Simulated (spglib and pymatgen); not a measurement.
Space group Cc (No. 9); a = 8.8065 Å, b = 5.0639 Å, c = 6.0099 Å, α = γ = 90.00°, β = 119.10°

| atom | site | symmetry | x | y | z |
|---|---|---|---|---|---|
| Li | 4a | 1 | 0.3556 | 0.5840 | 0.3194 |
| Zn | 4a | 1 | 0.1921 | 0.0867 | 0.3260 |
| B | 4a | 1 | 0.0023 | 0.5890 | 0.2482 |
| O | 4a | 1 | 0.4926 | 0.3609 | 0.2291 |
| O | 4a | 1 | 0.1457 | 0.4559 | 0.2829 |
| O | 4a | 1 | 0.3523 | 0.0502 | 0.7095 |

**Question.** Generate every atomic position in the conventional cell.

**Answer.** 24 atoms, in fractional coordinates:

```json
[
 {"atom": "Li", "x": "0.3556", "y": "0.4160", "z": "0.8194"},
 {"atom": "Li", "x": "0.3556", "y": "0.5840", "z": "0.3194"},
 {"atom": "Li", "x": "0.8556", "y": "0.0840", "z": "0.3194"},
 {"atom": "Li", "x": "0.8556", "y": "0.9160", "z": "0.8194"},
 {"atom": "Zn", "x": "0.1921", "y": "0.0867", "z": "0.3260"},
 {"atom": "Zn", "x": "0.1921", "y": "0.9133", "z": "0.8260"},
 {"atom": "Zn", "x": "0.6921", "y": "0.4133", "z": "0.8260"},
 {"atom": "Zn", "x": "0.6921", "y": "0.5867", "z": "0.3260"},
 {"atom": "B", "x": "0.0023", "y": "0.4110", "z": "0.7482"},
 {"atom": "B", "x": "0.0023", "y": "0.5890", "z": "0.2482"},
 {"atom": "B", "x": "0.5023", "y": "0.0890", "z": "0.2482"},
 {"atom": "B", "x": "0.5023", "y": "0.9110", "z": "0.7482"},
 {"atom": "O", "x": "0.4926", "y": "0.3609", "z": "0.2291"},
 {"atom": "O", "x": "0.4926", "y": "0.6391", "z": "0.7291"},
 {"atom": "O", "x": "0.9926", "y": "0.1391", "z": "0.7291"},
 {"atom": "O", "x": "0.9926", "y": "0.8609", "z": "0.2291"},
 {"atom": "O", "x": "0.1457", "y": "0.4559", "z": "0.2829"},
 {"atom": "O", "x": "0.1457", "y": "0.5441", "z": "0.7829"},
 {"atom": "O", "x": "0.6457", "y": "0.0441", "z": "0.7829"},
 {"atom": "O", "x": "0.6457", "y": "0.9559", "z": "0.2829"},
 {"atom": "O", "x": "0.3523", "y": "0.0502", "z": "0.7095"},
 {"atom": "O", "x": "0.3523", "y": "0.9498", "z": "0.2095"},
 {"atom": "O", "x": "0.8523", "y": "0.4498", "z": "0.2095"},
 {"atom": "O", "x": "0.8523", "y": "0.5502", "z": "0.7095"}
]
```

Structure: Materials Project mp-1222376, relaxed with DFT. Worked out with spglib and pymatgen to 0.01 Å.
